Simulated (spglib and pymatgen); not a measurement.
# CoAgO$_{2}$: a form to analyse

```
CoAgO2
1.0
    3.04375     0.00000     0.00000
   -1.52188     2.63596     0.00000
    0.00000     0.00000    24.94071
Co Ag O
4 4 8
Cartesian
  0.00000   1.75731   9.35277
  1.52188   0.87865  15.58794
  1.52188   0.87865  21.82312
  0.00000   1.75731   3.11759
  0.00000   0.00000  12.47035
  0.00000   0.00000   0.00000
  1.52188   0.87865   6.23518
  0.00000   1.75731  18.70553
  0.00000   0.00000  10.36586
  0.00000   0.00000  14.57485
  0.00000   0.00000  22.83621
  0.00000   0.00000   2.10450
  1.52188   0.87865   8.33992
  0.00000   1.75731  16.60079
  0.00000   1.75731  20.81028
  1.52188   0.87865   4.13043
```

Compute the reciprocal basis b1, b2, b3 (a_i·b_j = 2π δ_ij).

rows in 1/Å:
```
2.0643  1.1918  0.0000
0.0000  2.3836  0.0000
0.0000  0.0000  0.2519
```

Zone volume 1.240 Å⁻³.

Reduce the Γ-centred 12×12×2 Monkhorst–Pack mesh by symmetry and time reversal: how many points are left?

38 of 288.

Give a standard band path and its points in this reciprocal basis.

This is not unique; one that fits is the path of Hinuma et al. (seekpath, lattice type hP2): Γ–M, M–K, K–Γ, Γ–A, A–L, L–H, H–A, L–M, H–K.

```
point      k1      k2      k3
-----  ------  ------  ------
Γ      0.0000  0.0000  0.0000
M      0.5000  0.0000  0.0000
K      0.3333  0.3333  0.0000
A      0.0000  0.0000  0.5000
L      0.5000  0.0000  0.5000
H      0.3333  0.3333  0.5000
```

The structure is the DFT-relaxed one (GGA, GGA+U or r2SCAN) of Materials Project entry mp-1106049. Worked out with spglib and pymatgen to 0.01 Å.
